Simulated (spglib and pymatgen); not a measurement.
```
CELL_PARAMETERS angstrom
      4.71514     0.00000     0.00000
     -0.03452     7.38339     0.00000
     -1.63129    -2.17300     7.14956
ATOMIC_POSITIONS crystal
  Sb 0.35310 0.18480 0.28340
  Sb 0.64690 0.81520 0.71660
  Pb 0.83150 0.64770 0.20160
  Pb 0.16850 0.35230 0.79840
  F  0.71950 0.43440 0.90930
  F  0.28050 0.56560 0.09070
  F  0.05240 0.05520 0.33840
  F  0.94760 0.94480 0.66160
  F  0.48740 0.94880 0.17170
  F  0.51260 0.05120 0.82830
  F  0.58490 0.19980 0.52300
  F  0.41510 0.80020 0.47700
  F  0.65340 0.31600 0.22800
  F  0.34660 0.68400 0.77200
  F  0.20780 0.41870 0.39590
  F  0.79220 0.58130 0.60410
  F  0.11760 0.18660 0.04800
  F  0.88240 0.81340 0.95200
```

**Question.** Compute the reciprocal basis b1, b2, b3 (a_i·b_j = 2π δ_ij).

**Answer.** rows in 1/Å:
```
1.3326  0.0062  0.3059
0.0000  0.8510  0.2586
0.0000  0.0000  0.8788
```

Zone volume 0.9966 Å⁻³.

**Question.** Reduce the Γ-centred 10×6×6 Monkhorst–Pack mesh by symmetry and time reversal: how many points are left?

**Answer.** 184 of 360.

The structure is the DFT-relaxed one (GGA, GGA+U or r2SCAN) of Materials Project entry mp-1105453. (spglib and pymatgen; tolerance 0.01 Å.)
